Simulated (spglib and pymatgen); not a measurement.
**Lu5(In2Pt)2: a form to analyse**

```
Lu5(In2Pt)2
1.0
    7.88923     0.00000     0.00000
    0.00000    17.82685     0.00000
    0.00000     0.00000     3.57657
Lu In Pt
10 8 4
Cartesian
  0.90726   7.40349   0.00000
  6.98197  10.42336   0.00000
  4.85188   1.50993   0.00000
  3.03735  16.31692   0.00000
  1.93310   3.94152   0.00000
  5.95613  13.88533   0.00000
  5.87771   4.97191   0.00000
  2.01152  12.85494   0.00000
  0.00000   0.00000   0.00000
  3.94462   8.91342   0.00000
  3.35363   6.28147   1.78828
  4.53560  11.54538   1.78828
  7.29825   2.63196   1.78828
  0.59098  15.19489   1.78828
  2.29009   1.18263   1.78828
  5.59914  16.64422   1.78828
  6.23470   7.73079   1.78828
  1.65453  10.09606   1.78828
  0.22050   5.41811   1.78828
  7.66873  12.40874   1.78828
  4.16512   3.49531   1.78828
  3.72411  14.33154   1.78828
```

Problem. Give the reciprocal lattice vectors (with 2π) and the volume of the Brillouin zone.

Solution. rows in 1/Å:
```
0.7964  0.0000  0.0000
0.0000  0.3525  0.0000
0.0000  0.0000  1.7568
```

Zone volume 0.4931 Å⁻³.

Problem. Reduce the Γ-centred 3×2×6 Monkhorst–Pack mesh by symmetry and time reversal: how many points are left?

Solution. 16 of 36.

The structure is the DFT-relaxed one (GGA, GGA+U or r2SCAN) of Materials Project entry mp-1210805. Analysis: spglib and pymatgen, 0.01 Å.
